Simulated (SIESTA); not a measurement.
A self-consistent single point of KMgH3 (Pm-3m, 5 atoms in the cell) with SIESTA.

Method: SIESTA 5.4.2 with GGA PBEsol, numerical atomic orbitals TZP, PseudoDojo PBEsol standard norm-conserving potentials (rewritten from UPF to PSML).

```yaml
crystal:
  lattice:
    - [3.98810, 0.00000, 0.00000]
    - [0.00000, 3.98810, 0.00000]
    - [0.00000, 0.00000, 3.98810]
  atoms:
    - { symbol: K, position: [0.00000, 0.00000, 0.00000] }
    - { symbol: Mg, position: [0.50000, 0.50000, 0.50000] }
    - { symbol: H, position: [0.50000, 0.00000, 0.50000] }
    - { symbol: H, position: [0.00000, 0.50000, 0.50000] }
    - { symbol: H, position: [0.50000, 0.50000, 0.00000] }
```

Reference input (self-consistent single point, DFT, LDA PW92, numerical atomic orbitals TZP, PseudoDojo LDA standard norm-conserving potentials (rewritten from UPF to PSML)): XC.functional = LDA; XC.authors = PW92; potentials = PseudoDojo LDA standard; PAO.BasisSize = TZP; PAO.EnergyShift = 0.01 Ry; MeshCutoff = 400 Ry; kgrid.MonkhorstPack = 4 4 4; OccupationFunction = FD; ElectronicTemperature = 10 K; MaxSCFIterations = 150; SCF.Mixer.Method = Pulay; SCF.Mixer.Weight = 0.25. This run's input differs from it in these lines:

```diff
@@ -1,2 +1,2 @@
-# files in the folder: K.psml Mg.psml H.psml (PseudoDojo LDA standard)
+# files in the folder: K.psml Mg.psml H.psml (PseudoDojo PBEsol standard)
 SystemName  KMgH3
@@ -26,4 +26,4 @@
 
-XC.functional                LDA
-XC.authors                   PW92
+XC.functional                GGA
+XC.authors                   PBEsol
 PAO.BasisSize                TZP
```

Output, abridged:

```
        iscf     Eharris(eV)        E_KS(eV)     FreeEng(eV)     dDmax    Ef(eV) dHmax(eV)
   scf:    1    -2470.779713    -2475.705589    -2475.705589  1.814745 -5.534812  5.200821
   scf:    2    -2476.537002    -2476.137083    -2476.137083  0.105603 -4.340730  3.630010
   scf:    3    -2476.618857    -2476.420433    -2476.420433  0.144794 -4.207051  0.648406
   scf:    4    -2476.423140    -2476.421928    -2476.421928  0.009410 -4.569826  0.045924
   scf:    5    -2476.422057    -2476.422027    -2476.422027  0.003463 -4.563450  0.033246
   scf:    6    -2476.422060    -2476.422048    -2476.422048  0.002693 -4.571679  0.004761
   scf:    7    -2476.422047    -2476.422047    -2476.422047  0.000075 -4.572263  0.005918
   scf:    8    -2476.422048    -2476.422048    -2476.422048  0.000345 -4.569844  0.000420
mix: Pulay -- inversion failed, > SVD [rank/size] 4 / 7
   scf:    9    -2476.422048    -2476.422048    -2476.422048  0.000021 -4.569696  0.000252
SCF Convergence by DM+H criterion
max |DM_out - DM_in|         :     0.0000209593
max |H_out - H_in|      (eV) :     0.0002518433
SCF cycle converged after 9 iterations

Using DM_out to compute the final energy and forces

siesta: E_KS(eV) =            -2476.4220

siesta: E_KS - E_eggbox =     -2476.4220

siesta: Atomic forces (eV/Ang):
     1    0.000000    0.000000    0.000000
     2   -0.000000   -0.000000    0.000000
     3   -0.000000    0.000000   -0.000000
     4    0.000000   -0.000000   -0.000000
     5   -0.000000   -0.000000   -0.000000
   Tot   -0.000000   -0.000000   -0.000000
   Max    0.000000
   Res    0.000000    sqrt( Sum f_i^2 / 3N )
   Max    0.000000    constrained

Stress tensor Voigt[x,y,z,yz,xz,xy] (kbar):        0.55        0.55        0.55       -0.00        0.00       -0.00
   [... lines left out ...]
siesta: FreeEng =     -2476.422048
siesta: Cell volume =         63.430498 Ang**3
siesta:          -0.54766176         -0.54766176  kBar
   [... lines left out ...]
   4  1.514   1.414  -0.349   0.408   0.015   0.015   0.011
   5  1.514   1.414  -0.349   0.408   0.015   0.011   0.015

mulliken: Qtot =       22.000

Mulliken Atomic Populations:
Atom #   charge [q] valence [e]  Species
     1     0.745825    8.254175  K
     2     0.796317    9.203683  Mg
     3    -0.514048    1.514048  H
     4    -0.514048    1.514048  H
     5    -0.514048    1.514048  H
 Total     0.000000
```

The run converged in 9 iterations. Against the reference run the pressure goes from -1.80 to -0.05 GPa and the gap on the mesh goes from 1.872 to 2.098 eV.

The starting cell comes from a database of computed structures (which also holds hypothetical and non-ambient phases and stackings), without a prior relaxation at this level. Values carry the incompleteness of an atom-centred basis. The basis of the alkali or alkaline-earth atoms may lack their empty d shell, which can raise the gap.
